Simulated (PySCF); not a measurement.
FH2SbTe2, SMILES [F][Sb]([TeH])[TeH]. Atoms are numbered in the order given.

```xyz
6

Sb     0.0357    -0.5920     1.0695
F      0.2504    -2.4168     0.3857
Te     1.9396     0.6787    -0.5382
H      3.1702    -0.1297     0.2590
Te    -2.0197     0.3173    -0.5959
H     -3.0803     0.2814     0.6988
```

Coordinates come from a B3LYP-D3(BJ)/def2-SVP optimisation. The def2 effective core potentials stand for the cores of Sb, Te; spin–orbit coupling is left out.

All values below come from HF/def2-TZVP in PySCF.

The molecule is in vacuum.

The total energy is -873.98448 hartree and the highest occupied level is -8.88 eV. The lowest empty level comes out as 0.73 eV, the orbital gap is 9.61 eV and the dipole moment comes out as 2.68 D. The quadrupole, principal values (traceless, Buckingham form, about the centre of nuclear charge) is -15.55, 5.93, 9.62 D·Å, the mean static polarisability comes out as 121.9 bohr³ (18.07 Å³) and the polarisability, principal values is 78.6, 120.4, 166.8 bohr³.
